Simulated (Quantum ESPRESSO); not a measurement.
# Electric field gradients in K2LiSbF6

```yaml
crystal:
  lattice:
    - [0.00000, 4.29946, 4.29946]
    - [4.29946, 0.00000, 4.29946]
    - [4.29946, 4.29946, 0.00000]
  atoms:
    - { symbol: K, position: [0.75000, 0.75000, 0.75000] }
    - { symbol: K, position: [0.25000, 0.25000, 0.25000] }
    - { symbol: Li, position: [0.50000, 0.50000, 0.50000] }
    - { symbol: Sb, position: [0.00000, 0.00000, 0.00000] }
    - { symbol: F, position: [0.74400, 0.25600, 0.25600] }
    - { symbol: F, position: [0.25600, 0.74400, 0.74400] }
    - { symbol: F, position: [0.25600, 0.74400, 0.25600] }
    - { symbol: F, position: [0.74400, 0.25600, 0.74400] }
    - { symbol: F, position: [0.25600, 0.25600, 0.74400] }
    - { symbol: F, position: [0.74400, 0.74400, 0.25600] }
```
The cell comes from the Materials Project (a computed structure). It is K2LiSbF6 in Fm-3m; whether this form has been observed was not checked. Stability against distortions was not tested.

Principal values are ordered |Vxx| ≤ |Vyy| ≤ |Vzz|, η = (Vxx − Vyy)/Vzz, and C_Q = eQVzz/h is given by its size. Cores are frozen. Against all-electron runs on small test molecules, this scheme's |Vzz| missed by −6 to +4 % (−29 % in KF) on F. Static lattice: thermal averaging is not included.

Quadrupole moments taken as inputs (sizes, barn, from the tables of PySCF and pymatgen): ³⁹K 0.0585, ⁷Li 0.0401, ¹²¹Sb 0.543.

Question: What do the calculations give at each independent site (field gradients by PBE PAW (JTH datasets; density from pw.x of a modified build of Quantum ESPRESSO, gradients reconstructed from it by a script), 22.5 Ha, k-mesh 5×5×5 through Γ)?

Answer: 
| site | site symmetry | Vzz (a.u.) | η_Q | ∣C_Q∣ (MHz) |
|---|---|---|---|---|
| K (atoms 1, 2) | -43m | 0 | – | 0 (³⁹K) |
| Li (atom 3) | m-3m | 0 | – | 0 (⁷Li) |
| Sb (atom 4) | m-3m | 0 | – | 0 (¹²¹Sb) |
| F (atoms 5, 6, 7, 8, 9, 10) | 4mm | 0.573 | 0.00 | – |
